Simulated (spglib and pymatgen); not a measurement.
Space group C2 (No. 5); a = 8.6909 Å, b = 9.7792 Å, c = 7.0629 Å, α = 90.00°, β = 97.22°, γ = 90.00°

```tsv
atom	site	symmetry	x	y	z
Cs	2a	2	0.0000	0.1035	0.0000
Cr	2b	2	0.5000	0.0128	0.5000
P	4c	1	0.2994	0.3593	0.4268
S	4c	1	0.1601	0.4819	0.2445
S	4c	1	0.1798	0.3448	0.6562
S	4c	1	0.3606	0.1868	0.2949
S	2b	2	0.5000	0.4885	0.5000
```

**Question.** Generate every atomic position in the conventional cell.

**Answer.** 22 atoms, in fractional coordinates:

```tsv
atom	x	y	z
Cs	0.0000	0.1035	0.0000
Cs	0.5000	0.6035	0.0000
Cr	0.0000	0.5128	0.5000
Cr	0.5000	0.0128	0.5000
P	0.2006	0.8593	0.5732
P	0.2994	0.3593	0.4268
P	0.7006	0.3593	0.5732
P	0.7994	0.8593	0.4268
S	0.1601	0.4819	0.2445
S	0.3399	0.9819	0.7555
S	0.6601	0.9819	0.2445
S	0.8399	0.4819	0.7555
S	0.1798	0.3448	0.6562
S	0.3202	0.8448	0.3438
S	0.6798	0.8448	0.6562
S	0.8202	0.3448	0.3438
S	0.1394	0.6868	0.7051
S	0.3606	0.1868	0.2949
S	0.6394	0.1868	0.7051
S	0.8606	0.6868	0.2949
S	0.0000	0.9885	0.5000
S	0.5000	0.4885	0.5000
```

The structure is the DFT-relaxed one (GGA, GGA+U or r2SCAN) of Materials Project entry mp-1103473. Analysis: spglib and pymatgen, 0.01 Å.
